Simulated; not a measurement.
**A self-consistent single point of a sheet of HgF2 (3 atoms in the cell) with the unnamed code**

Computed with PBE (plane waves, PAW; the unnamed code).

Input as run:

Input for the unnamed code:
```yaml
crystal:
  lattice:
    - [3.125215, 0.000000, 0.000000]
    - [-1.562607, 2.706516, 0.000000]
    - [0.000000, 0.000000, 16.540967]
  atoms:
    - { symbol: Hg, position: [0.000000, 0.000000, 0.500000] }
    - { symbol: F, position: [0.333333, 0.666667, 0.576808] }
    - { symbol: F, position: [0.666667, 0.333333, 0.423192] }
basis:
  ecutwfc: 420.0
kpoints:
  mp_grid:
    grid: [8, 8, 1]
hamiltonian:
  xc: pbe
  pseudopotentials:
    kind: paw
scf:
  occupations:
    method: methfessel_paxton
    width: 0.1
output:
  forces: true
  eigenvalues: true
  stress: true
```

The program printed (abridged):

```
WARN the atoms were moved onto the symmetric positions of the space group found under crystal.symmetry.tolerance 1.0e-5 (fractional …
WARN dft: RAYON_NUM_THREADS=1 ignored (pool sized by the plan → 1); use --threads N
Pseudopotentials: kind: paw
Pseudopotential: Hg, paw, valence charge 20
Pseudopotential: F, paw, valence charge 7
Crystal: 3 atoms, lattice volume = 139.911 Å³
Basis set: ecut = 420 eV, 2695 PW (Γ), exchange–correlation on 48×48×240 points (8 copies of the dense FFT grid, shifted against one another)
Bands: 21, of which v1, the nominal top of the filled ones, is band 17 counted from 1 (16 counted from 0)
Symmetry: 12 space group operations
Space group: P-3m1 (ITA 164), of the structure as read, at distance tolerance 5.2e-5 Å
k-points: 10 of 64
Initial density: superposition of atomic densities (neutral atoms: chi_scale 0, normalization atom), corrected by the library's trained network
Initial wavefunctions: pseudopotential atomic-orbital guess
Eigensolver: davidson
Functional: x = pbe(κ = 0.804, μ = 0.2195149727645171), c = pbe(β = 0.06672455060314922)
SCF iter   1: F=—  HF=-15427.595026 eV  |F-HF|=—  |Δ(HF+E_count)|=         —  Δρ=1.92e-3  dr2=1.78e-2  ethr=1.77e-3  ⟨swp⟩=7.5  Hψ=1151  notcnv=0
all-band conjugate gradients solve this SCF's bands
preconditioner: auto → none
SCF iter   2: F=—  HF=-15427.590889 eV  |F-HF|=—  |Δ(HF+E_count)|=   4.14e-3  S|Δr|=    0.00e0  Δρ=1.33e-3  dr2=3.47e-3  ethr=5.25e-5  ⟨swp⟩=2.0  Hψ=434  notcnv=0
SCF iter   3: F=—  HF=-15427.590576 eV  |F-HF|=—  |Δ(HF+E_count)|=   3.13e-4  S|Δr|=    0.00e0  Δρ=1.23e-3  dr2=1.57e-3  ethr=1.02e-5  ⟨swp⟩=2.0  Hψ=371  notcnv=0
SCF iter   4: F=—  HF=-15427.590479 eV  |F-HF|=—  |Δ(HF+E_count)|=   9.72e-5  S|Δr|=    0.00e0  Δρ=1.52e-4  dr2=7.33e-5  ethr=4.62e-6  ⟨swp⟩=2.1  Hψ=316  notcnv=0
SCF iter   5: F=—  HF=-15427.590673 eV  |F-HF|=—  |Δ(HF+E_count)|=   1.94e-4  S|Δr|=    0.00e0  Δρ=2.88e-5  dr2=1.21e-6  ethr=2.16e-7  ⟨swp⟩=2.0  Hψ=358  notcnv=0
SCF iter   6: F=-15427.590680 eV  HF=-15427.590681 eV  |F-HF|=3.92e-8  |Δ(HF+E_count)|=   7.89e-6  S|Δr|=    0.00e0  Δρ=1.19e-5  dr2=9.54e-8  ethr=2.94e-10  ⟨swp⟩=9.6  Hψ=1312  notcnv=0
SCF 1 converged in 6 iterations: F = -15427.590680 eV  dr2 = 9.54e-8
SCF converged after 6 iterations
Stability not checked (fill_not_monotonic)
Free energy (F): -15427.590680 eV
Harris-Foulkes:  -15427.590681 eV  (|F-HF|=3.92e-8)
Internal energy: -15427.590680 eV  (E = F + TS)
E sigma→0 (E₀):  -15427.590680 eV
Fermi energy:    -2.864039 eV
Step filling:    the computed levels leave a gap of 1.8437 eV = 18.4 smearing widths
--- Per-component energies (eV) ---
  E_band       = -874.010773
  E_kinetic    = 1020.057001
  E_local      = -25587.162007  (includes V_loc(G=0)·N_el)
  E_nonlocal   = 225.083507
  E_hartree    = 12253.620918
  E_xc         = -379.139125
  E_vxc        = -465.859653  (∫ρ·V_xc dr)
  E_paw        = -10346.678807  (= ΣΔE_a)
  E_vpaw       = -573.408285  (= ΣTr[D̂ρ^β])
  E_aug_tail   = 0.004693  (compensation charges beyond the density's cutoff)
  E_ewald      = 7386.623140
  E_smearing   = 0.000000  (= −TS)
  E_closure    = 0.000000  (closes the sum)
  Σ components = -15427.590680   (vs F -15427.590680, Δ=0.00e0)
--- Forces (eV/Å), atoms counted from 1 ---
  atom   1  Hg     0.00000000     0.00000000     0.00000000
  atom   2  F     -0.00000000    -0.00000000     1.67682024
  atom   3  F      0.00000000     0.00000000    -1.67682024
  max |Σ_I F_I| component: 0.00e0 eV/Å
--- Stress (GPa, compression-positive) ---
        9.776820       0.000000      -0.000000
        0.000000       9.776820      -0.000000
       -0.000000      -0.000000       4.876773
  P = ⅓ Tr σ = 8.1435 GPa (81.435 kbar)
  The stress holds the Pulay correction. Without it, at fixed plane waves, as pw.x and ABINIT print it: P = 7.9545 GPa
--- Band table (eV; the first three rows and the last of 10) ---
  k-point 0: bands = ["-115.5138", "-64.1110", "-64.1110", "-64.0235", "-25.6460", "-25.2372", "-10.3469", "-9.6177", "-9.6177", "-7.6585", "-7.6585", "-6.4243", "-6.3835", "-6.1585", "-6.1585", "-3.8717", "-3.8717", "-1.9452", "3.1856", "4.4821", "5.2260"]
  k-point 1: bands = ["-115.5136", "-64.1178", "-64.1128", "-64.0227", "-25.5868", "-25.2405", "-10.1259", "-9.6482", "-9.4870", "-7.9670", "-7.8126", "-6.9240", "-6.3047", "-6.0340", "-5.7880", "-4.1095", "-3.8944", "-1.4576", "3.7190", "4.7767", "5.6180"]
  k-point 2: bands = ["-115.5131", "-64.1342", "-64.1170", "-64.0206", "-25.4457", "-25.2451", "-9.9230", "-9.3117", "-9.2506", "-8.6797", "-7.9160", "-7.1814", "-6.4080", "-5.9600", "-5.6968", "-4.3265", "-3.8998", "-0.3350", "4.9544", "5.6519", "6.7389"]
  k-point 9: bands = ["-115.5123", "-64.1491", "-64.1370", "-64.0172", "-25.2444", "-25.2097", "-9.4940", "-9.3593", "-9.0046", "-8.5051", "-8.4626", "-7.0302", "-6.9028", "-6.1118", "-5.9256", "-4.0460", "-4.0178", "2.5045", "5.0570", "7.2684", "8.5401"]
```

The run converged in 6 iterations.

The starting cell was generated: these elements placed on a structure prototype, without a prior relaxation; it need not be a known phase or ordering of this composition. Spin-orbit coupling is off. Forces in this geometry exceed 1 eV/Å.
